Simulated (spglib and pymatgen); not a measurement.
# ErSbRh in Pnma

Space group Pnma (No. 62); a = 7.0874 Å, b = 4.5300 Å, c = 7.7453 Å, α = β = γ = 90.00°

```
atom  site  symmetry       x       y       z
----  ----  --------  ------  ------  ------
Er      4c       .m.  0.0093  0.2500  0.2027
Sb      4c       .m.  0.1959  0.2500  0.5919
Rh      4c       .m.  0.1960  0.7500  0.4197
```

In the conventional cell, repeated periodically, the Er atom at (0.0093, 0.2500, 0.2027) of the first cell is removed; no atom relaxes.

Question: Give the symmetry of the changed crystal and its independent sites.

Answer: Monoclinic, point group m (order 2, from 8), Pearson symbol mP11. (No energy is implied.) Sites in one of the equivalent settings:

Space group Pm (No. 6); a = 7.0874 Å, b = 4.5300 Å, c = 7.7453 Å, α = β = γ = 90.00°

| atom | site | symmetry | x | y | z |
|---|---|---|---|---|---|
| Er | 1a | m | 0.5093 | 0.0000 | 0.2973 |
| Er | 1b | m | 0.4907 | 0.5000 | 0.7027 |
| Er | 1b | m | 0.9907 | 0.5000 | 0.7973 |
| Sb | 1a | m | 0.6959 | 0.0000 | 0.9081 |
| Sb | 1b | m | 0.3041 | 0.5000 | 0.0919 |
| Sb | 1b | m | 0.8041 | 0.5000 | 0.4081 |
| Sb | 1a | m | 0.1959 | 0.0000 | 0.5919 |
| Rh | 1a | m | 0.8040 | 0.0000 | 0.5803 |
| Rh | 1b | m | 0.1960 | 0.5000 | 0.4197 |
| Rh | 1b | m | 0.6960 | 0.5000 | 0.0803 |
| Rh | 1a | m | 0.3040 | 0.0000 | 0.9197 |

Structure: Materials Project mp-1213025, relaxed with DFT. By spglib and pymatgen, symprec 0.01 Å.
